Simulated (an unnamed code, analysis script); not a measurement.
**Easy axis and orbital moments of a free-standing square Re monolayer, spacing 2.904 Å**

Aim: the energy of a free-standing square Re monolayer, spacing 2.904 Å against the direction of its moments, and how it hangs on mesh and method.

Main program and level: unnamed code; PBE, PAW set soft_1.

Report form: the programs' logs are mostly left out.

### Step 1. Starting point

The cell holds 1 atom: 1 Re. Cell: a = 2.904 Å, b = 2.904 Å, c = 14.000 Å, α = 90.0°, β = 90.0°, γ = 90.0°. An idealised lattice of chosen spacing, in vacuum. Vacuum lies along c.

### Step 2. Two spin channels first

A collinear run comes first: it shows whether moments survive, and how large they are.

Input file input.yaml:

```yaml
crystal:
  lattice:
    - [2.904, 0.0, 0.0]
    - [0.0, 2.904, 0.0]
    - [0.0, 0.0, 14.0]
  atoms:
    - { symbol: Re, position: [0.0, 0.0, 0.5], spin: 1.0 }
magnetization:
  spin_polarized: true
kpoints:
  mp_grid: { grid: [7, 7, 1] }
hamiltonian:
  xc: pbe
  pseudopotentials: { kind: paw, paw: { folder: soft_1 } }
scf:
  occupations: { method: fermi_dirac, width: 0.1 }
  max_iter: 120
  convergence: { dr2_threshold: 1.0e-08 }
  lower_state_search: "off"
output:
  write_density: true
  write_potential: true
  elf: true
  volumetric_format: npy
```

Command:

```console
$ dft run input.yaml --threads 4 --pin off --max-ram 8192MiB --backend cpu --events-out ev --progress --plain --runs-dir out
```

Run time: 0.89 s. Hardware: 4 threads of Arm Neoverse V2, shared host; peak memory 0.32 GiB.

Spin moment in the atom's sphere by atom:

```csv
atom,spin moment in the atom's sphere (μB)
Re1,1.05
```

The run ends ferromagnetic, with a net moment of 1.41 μB a cell. With one Re atom carrying the moment, parallel order of its images is forced by the cell, not found.

Spin density in the ca plane at fractional y = 0.000, with atoms of Re within 0.2 Å of it.

Ten even steps from '0' (0.00 e/Å³) to '9' (0.61 e/Å³), each cell a mean:
```
0000000000000000257334731000000000000000
0000000000000000111231210000000000000000
0000000000000000000010000000000000000000
0000000000000000000000000000000000000000
0000000000000000000000000000000000000000
0000000000000000011121100000000000000000
0000000000000000134233420000000000000000
0000000000000000269436941000000000000000
```
Columns run along c (14.0 Å), rows up along a (2.9 Å). Atoms in or near the plane, at fractional coordinates: Re at (0.50, 0.00).

Valence density in the ca plane at fractional y = 0.000, with atoms of Re within 0.2 Å of it. It is the smooth field of the valence electrons, not physical close to the nuclei.

Ten steps, logarithmic in the rise over the least value, from '0' (0.0 e/Å³) to '9' (6.9 e/Å³), each cell a mean:
```
0000000000000001258999741000000000000000
0000000000000001246887531000000000000000
0000000000000000124554321000000000000000
0000000000000000123343221000000000000000
0000000000000000123444321000000000000000
0000000000000000135676421000000000000000
0000000000000001247998631000000000000000
0000000000000001258999742000000000000000
```
Columns run along c (14.0 Å), rows up along a (2.9 Å). Atoms in or near the plane, at fractional coordinates: Re at (0.50, 0.00).

ELF in the ca plane at fractional y = 0.000, with atoms of Re within 0.2 Å of it. It is the smooth field of the valence electrons, not physical close to the nuclei.

Ten even steps from '0' (0.00) to '9' (0.71), each cell a mean:
```
0000000000000124569989754320000000000000
0000000000000123446898544310000000000000
0000000000000013444555444210000000000000
0000000000000013566556664210000000000000
0000000000000013455555554210000000000000
0000000000000023445776444210000000000000
0000000000000124458999644310000000000000
0000000000000124569869855320000000000000
```
Columns run along c (14.0 Å), rows up along a (2.9 Å). Atoms in or near the plane, at fractional coordinates: Re at (0.50, 0.00).

### Step 3. Denser mesh

Levels at the Fermi energy are partly filled, so moments and energy differences can hang on the k-mesh, and the state is solved again on a denser one.

input.yaml, the sections that differ from step 2:

```yaml
crystal:
  lattice:
    - [2.904, 0.0, 0.0]
    - [0.0, 2.904, 0.0]
    - [0.0, 0.0, 14.0]
  atoms:
    - { symbol: Re, position: [0.0, 0.0, 0.5], spin: 1.05 }
kpoints:
  mp_grid: { grid: [19, 19, 1] }
basis:
  ecutwfc: 420.0
checkpoint:
  read: start
  write: ck
  compress: false
  write_wavefunctions: false
  write_every: 100000
# magnetization, hamiltonian, scf: as in step 2
# output: removed
```

Run time: 1.4 s. Hardware: 4 threads; peak memory 0.42 GiB.

Spin moment in the atom's sphere by atom:

```csv
atom,spin moment in the atom's sphere (μB)
Re1,0.987
```

The run ends ferromagnetic, with a net moment of 1.31 μB a cell, against 1.41 μB on the first mesh.

The folder named start holds the saved collinear state.

### Step 4. Moments along the normal, mesh 13×13×1

Spin–orbit coupling ties the moments to the lattice. One self-consistent run is made for each direction, alike in all else, and the energies are subtracted.

input.yaml, the sections that differ from step 3:

```yaml
crystal:
  lattice:
    - [2.904, 0.0, 0.0]
    - [0.0, 2.904, 0.0]
    - [0.0, 0.0, 14.0]
  atoms:
    - { symbol: Re, position: [0.0, 0.0, 0.5], spin: 0.99, spin_axis: [0.0, 0.0, 1.0] }
kpoints:
  mp_grid: { grid: [13, 13, 1] }
hamiltonian:
  xc: pbe
  pseudopotentials: { kind: paw_fr, paw: { folder: soft_1 } }
magnetization:
  noncollinear: true
  spin_orbit: true
output:
  hubbard: { sites: [{ species: Re, l: d }] }
# scf, basis: as in step 3
# checkpoint: removed
```

Command:

```console
$ dft run input.yaml --threads 1 --pin off --max-ram 2048MiB --backend cpu --events-out ev --progress --plain --runs-dir out
```

Elapsed: 31 s, on 1 thread; peak memory 0.51 GiB.

It ends ferromagnetic, with 0.897 μB on the largest site. The orbital moment of Re no. 1 has a size of 0.0060 μB.

Orbital moment of the d or f shell by atom:

```csv
atom,x (μB),y (μB),z (μB),size
Re1,0.0000,0.0000,-0.0060,0.0060
```

### Step 5. Moments in plane, along a, mesh 13×13×1

input.yaml: that of step 4 with these lines changed.

```diff
@@ -6,3 +6,3 @@
   atoms:
-    - { symbol: Re, position: [0.0, 0.0, 0.5], spin: 0.99, spin_axis: [0.0, 0.0, 1.0] }
+    - { symbol: Re, position: [0.0, 0.0, 0.5], spin: 0.99, spin_axis: [1.0, 0.0, 0.0] }
 kpoints:
```

The job ended after 50 s (1 thread; peak memory 0.58 GiB).

It ends ferromagnetic, with 0.874 μB on the largest site, 4.57 meV from the first direction. The orbital moment of Re no. 1 has a size of 0.20 μB.

### Step 6. Moments in plane, across a, mesh 13×13×1

input.yaml: that of step 5 with these lines changed.

```diff
@@ -6,3 +6,3 @@
   atoms:
-    - { symbol: Re, position: [0.0, 0.0, 0.5], spin: 0.99, spin_axis: [1.0, 0.0, 0.0] }
+    - { symbol: Re, position: [0.0, 0.0, 0.5], spin: 0.99, spin_axis: [0.0, 1.0, 0.0] }
 kpoints:
```

Wall time 50 s (1 thread); peak memory 0.58 GiB.

It ends ferromagnetic, with 0.874 μB on the largest site, 4.57 meV from the first direction. The orbital moment of Re no. 1 has a size of 0.20 μB.

### Step 7. Moments along the normal, mesh 19×19×1

The anisotropy is a small difference of large sums over k, so the mesh is changed to 19×19×1.

input.yaml, the sections that differ from step 6:

```yaml
crystal:
  lattice:
    - [2.904, 0.0, 0.0]
    - [0.0, 2.904, 0.0]
    - [0.0, 0.0, 14.0]
  atoms:
    - { symbol: Re, position: [0.0, 0.0, 0.5], spin: 0.99, spin_axis: [0.0, 0.0, 1.0] }
kpoints:
  mp_grid: { grid: [19, 19, 1] }
# hamiltonian, scf, basis, magnetization, output: as in step 6
```

Elapsed: 58 s, on 1 thread; peak memory 0.61 GiB.

It ends ferromagnetic, with 0.893 μB on the largest site. The orbital moment of Re no. 1 has a size of 0.0079 μB.

### Step 8. Force theorem on 19×19×1

The force theorem adds spin–orbit coupling to the states of one collinear run, with charge and longitudinal magnetisation frozen, and gives all directions at once.

input.yaml, the sections that differ from step 7:

```yaml
crystal:
  lattice:
    - [2.904, 0.0, 0.0]
    - [0.0, 2.904, 0.0]
    - [0.0, 0.0, 14.0]
  atoms:
    - { symbol: Re, position: [0.0, 0.0, 0.5], spin: 0.99 }
magnetization:
  spin_polarized: true
hamiltonian:
  xc: pbe
  pseudopotentials: { kind: paw, paw: { folder: soft_1 } }
output:
  eigenstates:
    nscf_kmesh: { grid: [19, 19, 1] }
    top_band: c54
    magnetocrystalline_anisotropy:
      directions:
        - [0, 0, 1]
        - [1.0, 0.0, 0.0]
        - [0.0, 1.0, 0.0]
        - [0.707107, 0.0, 0.707107]
checkpoint:
  read: start
# kpoints, scf, basis: as in step 7
```

Elapsed: 63 s, on 1 thread; peak memory 0.56 GiB.

magnetocrystalline_anisotropy.tsv:

```text
# direction_x	direction_y	direction_z	energy_mev	energy_tetrahedra_mev	beyond_first_order_mev	atom_0_mev	spread_mev	spread_tetrahedra_mev	orbital_0_along_direction_mub
# format = dft-magnetocrystalline-anisotropy/3
# nscf_kmesh_grid = 19 19 1
# nscf_kmesh_shift = 0 0 0
# n_bands = 62
# occupation_method = fermi_dirac
# smearing_width_ev = 0.1
# xc_rung = gga
# a1_ang = 2.904 0 0
# a2_ang = 0 2.904 0
# a3_ang = 0 0 14
# atom = 0 Re 0 0 0.5
# kernel_functional = own
# kernel_scale = 1.20627
# goldstone_residual = 0.043801
# bands_end_over_fermi_ev = 33.9402
# easy_direction_run = 0
# easy_direction_tetrahedra = 0
0	0	1	0	0	0.0492145	0	0	0	-0.0251983
1	0	0	4.32561	2.51548	0.467184	1.26587	4.53167	12.3034	0.120626
0	1	0	4.32561	2.51548	0.467184	1.26587	4.53167	12.3034	0.120626
0.707107	0	0.707107	2.23153	1.43869	0.250962	0.724654	1.8638	5.50228	0.0478271
```

### Step 9. Moments along the normal, mesh 19×19×1, locked

The same with the directions locked, which keeps moments from canting off the axis.

input.yaml, the sections that differ from step 8:

```yaml
crystal:
  lattice:
    - [2.904, 0.0, 0.0]
    - [0.0, 2.904, 0.0]
    - [0.0, 0.0, 14.0]
  atoms:
    - { symbol: Re, position: [0.0, 0.0, 0.5], spin: 0.99, spin_axis: [0.0, 0.0, 1.0] }
hamiltonian:
  xc: pbe
  pseudopotentials: { kind: paw_fr, paw: { folder: soft_1 } }
magnetization:
  noncollinear: true
  spin_orbit: true
  spin_locking: { lock_directions: true }
output:
  hubbard: { sites: [{ species: Re, l: d }] }
# kpoints, scf, basis: as in step 8
# checkpoint: removed
```

The job ended after 52 s (1 thread; peak memory 0.62 GiB).

It ends ferromagnetic, with 0.893 μB on the largest site. The orbital moment of Re no. 1 has a size of 0.0079 μB.

### Step 10. Moments along the normal, mesh 25×25×1

The anisotropy is a small difference of large sums over k, so the mesh is changed to 25×25×1.

input.yaml: that of step 9 with these lines changed.

```diff
@@ -8,3 +8,3 @@
 kpoints:
-  mp_grid: { grid: [19, 19, 1] }
+  mp_grid: { grid: [25, 25, 1] }
 hamiltonian:
@@ -22,3 +22,2 @@
   spin_orbit: true
-  spin_locking: { lock_directions: true }
 output:
```

Elapsed: 78 s, on 1 thread; peak memory 0.75 GiB.

It ends ferromagnetic, with 0.905 μB on the largest site. The orbital moment of Re no. 1 has a size of 0.0054 μB.

### Step 11. Moments along the normal, mesh 32×32×1

The anisotropy is a small difference of large sums over k, so the mesh is changed to 32×32×1.

input.yaml: that of step 10 with these lines changed.

```diff
@@ -8,3 +8,3 @@
 kpoints:
-  mp_grid: { grid: [25, 25, 1] }
+  mp_grid: { grid: [32, 32, 1] }
 hamiltonian:
```

Elapsed: 2.2 min, on 1 thread; peak memory 1 GiB.

It ends ferromagnetic, with 0.904 μB on the largest site. The orbital moment of Re no. 1 has a size of 0.0053 μB.

The spin–orbit runs not shown (13) differ from those above in the direction alone.

### Step 12. The ladder

Moments typed tilted by 45 degrees turned away from that direction in at least one run, so that direction is left out.

Directions (Cartesian, up to a sign that does not matter): normal = (0, 0, 1); in plane, along a = (1, 0, 0); in plane, across a = (0, 1, 0).

Energies by direction:

```csv
method,basis,mesh,smearing (eV),E normal (meV/cell),"E in plane, along a (meV/cell)","E in plane, across a (meV/cell)",cost of the runs that converged (core minutes)
self-consistent,PAW set soft_1,13x13x1,0.1,0,4.573,4.573,3.177
self-consistent,PAW set soft_1,19x19x1,0.1,0,3.592,3.592,6.769
force theorem,PAW set soft_1,19x19x1,0.1,0,4.326,4.326,1.052
"self-consistent, locked",PAW set soft_1,19x19x1,0.1,0,3.592,3.592,5.672
self-consistent,PAW set soft_1,25x25x1,0.1,0,3.583,3.583,9.287
self-consistent,PAW set soft_1,32x32x1,0.1,0,3.676,3.676,15.83
```

Atoms are numbered from 1 in the order of the input (the log counts from 0); those that repeat these sizes, with either sign, are left out. Spin and orbital moments of the d and f shells:

```csv
method,basis,mesh,direction,atom,shell spin along it (μB),orbital moment along it (μB)
self-consistent,PAW set soft_1,13x13x1,normal,Re no. 1,1.058,-0.006
self-consistent,PAW set soft_1,13x13x1,"in plane, along a",Re no. 1,1.036,0.2018
self-consistent,PAW set soft_1,13x13x1,"in plane, across a",Re no. 1,1.036,0.2018
self-consistent,PAW set soft_1,19x19x1,normal,Re no. 1,1.054,-0.0079
self-consistent,PAW set soft_1,19x19x1,"in plane, along a",Re no. 1,1.042,0.2015
self-consistent,PAW set soft_1,19x19x1,"in plane, across a",Re no. 1,1.042,0.2015
"self-consistent, locked",PAW set soft_1,19x19x1,normal,Re no. 1,1.054,-0.0079
"self-consistent, locked",PAW set soft_1,19x19x1,"in plane, along a",Re no. 1,1.042,0.2015
"self-consistent, locked",PAW set soft_1,19x19x1,"in plane, across a",Re no. 1,1.042,0.2015
self-consistent,PAW set soft_1,25x25x1,normal,Re no. 1,1.067,-0.0054
self-consistent,PAW set soft_1,25x25x1,"in plane, along a",Re no. 1,1.054,0.2079
self-consistent,PAW set soft_1,25x25x1,"in plane, across a",Re no. 1,1.054,0.2079
self-consistent,PAW set soft_1,32x32x1,normal,Re no. 1,1.065,-0.0053
self-consistent,PAW set soft_1,32x32x1,"in plane, along a",Re no. 1,1.053,0.2065
self-consistent,PAW set soft_1,32x32x1,"in plane, across a",Re no. 1,1.053,0.2065
```

### Step 13. Outcome

| Property | Result |
| --- | --- |
| easy direction among those tried, spin–orbit part | normal |
| hardest less easiest direction, mesh 32x32x1 | 3.68 meV a cell of 1 atom |
| orbital moment of Re no. 1 along its axis, moments normal | -0.0053 μB |

In words: The easy direction among those tried is normal, by 3.68 meV a cell against the hardest one tried, on the mesh 32x32x1. All levels agree on the spin–orbit part's easy direction. E(in plane, along a) − E(normal) runs from 3.58 to 4.57 meV over the levels, while their cost spans 1.1 to 16 core minutes. The size of the anisotropy is not settled between the levels. These are free energies at a smearing of 0.1 eV; extrapolated to zero smearing, E(in plane, along a) − E(normal) on the finest mesh is 1.87 meV in place of 3.68. Summed by tetrahedra, the force-theorem run gives 2.52 meV for E(in plane, along a) − E(normal) in place of 4.33, so the result still hangs on the treatment of the Fermi surface. The two directions in the plane give one energy. On Re no. 1 the orbital moment's part along the typed axis, for moments normal, is opposed to the spin, 0.50 % of it. Magnetic dipole terms are not in these energies. Point dipoles of the size of the site spins add -0.012 meV for «in plane, along a» and -0.012 meV for «in plane, across a» against «normal», which leaves the lowest direction as it is. All of this holds for the ferromagnetic order, the only one run; whether the real compound orders so is not tested. Energies are free energies at a smearing of 0.1 eV, and with partly filled levels differences shift, at times strongly, as the smearing goes to zero. The cell was taken as built, with atoms unrelaxed. In doubt: the program's search for lower states was switched off, so a lower magnetic state than those reached may exist.

[Logs and program files are shortened in this print: banners, set-up blocks, solver, clock and traceback lines can be left out without a mark of their own.]

[Logs are printed without paths, hosts, clocks, repeated set-up lines and the standing remarks that a program may print on its own settings, such as how far it seeks lower states.]

[Hosts, paths, dates, database ids (printed as entryN), source tags and the programs' standing remarks are cut or masked in the printed files.]
